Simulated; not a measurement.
A set of related cells and their density of states at the Fermi level.

Cell A: Zn (hcp, P6₃/mmc), 2 atoms in the cell, k-point mesh 30×30×12 on the run's own vectors.
```
Zn
1.0
    2.64719     0.00000     0.00000
   -1.32359     2.29253     0.00000
    0.00000     0.00000     5.02150
Zn
2
Direct
  0.33333   0.66667   0.75000
  0.66667   0.33333   0.25000
```

Cell B: Zn (hcp, P6₃/mmc), 2 atoms in the cell, strained: lattice held at the given values, k-point mesh 19×19×10 on the run's own vectors.
```yaml
crystal:
  lattice:
    - [2.78131, 0.00000, 0.00000]
    - [-1.39066, 2.40869, 0.00000]
    - [0.00000, 0.00000, 4.54189]
  atoms:
    - { symbol: Zn, position: [0.00000, 0.00000, 0.00000] }
    - { symbol: Zn, position: [0.33333, 0.66667, 0.50000] }
```

Computed with an electronic-structure code (plane waves, PAW), the program's default PAW set, cutoff 420 eV. The structures are at rest with PBE, within the held lattices. Neutral cells; Fermi-Dirac smearing of at most 0.10 eV in the solids, energies taken to zero width. A dispersion term ran beside these levels; it doesn't touch the electrons. Both spins, broadened by a Gaussian of 0.2 eV on the run's mesh.

Task: Predict the density of states at the Fermi level (states/eV per atom) of each cell with PBE.

Result: 
```json
[
 {"cell": "A", "PBE": "0.21"},
 {"cell": "B", "PBE": "0.32"}
]
```

With PBE the value of B exceeds that of A by 0.11 states/eV per atom.

The program is a code for electronic structure.
